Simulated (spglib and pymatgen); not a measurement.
YbH₂ structure problem

Data:

```yaml
crystal:
  lattice:
    - [0.00000, 2.70043, 2.70043]
    - [2.70043, 0.00000, 2.70043]
    - [2.70043, 2.70043, 0.00000]
  atoms:
    - { symbol: Yb, position: [0.00000, 0.00000, 0.00000] }
    - { symbol: H, position: [0.75000, 0.75000, 0.75000] }
    - { symbol: H, position: [0.25000, 0.25000, 0.25000] }
```

Q: Find the space group, the conventional cell and the occupied Wyckoff positions.

A: Cubic, point group m-3m, Pearson symbol cF12, fluorite structure; the primitive cell holds 3 atoms. Sites, in one of the equivalent choices of origin:

Space group Fm-3m (No. 225); a = b = c = 5.401 Å, α = β = γ = 90.00°

```
atom  site  symmetry       x       y       z
----  ----  --------  ------  ------  ------
Yb      4a      m-3m  0.0000  0.0000  0.0000
H       8c      -43m  0.2500  0.2500  0.2500
```

Coordinates from mp-634751 of the Materials Project (computed, not measured). (spglib and pymatgen; tolerance 0.01 Å.)
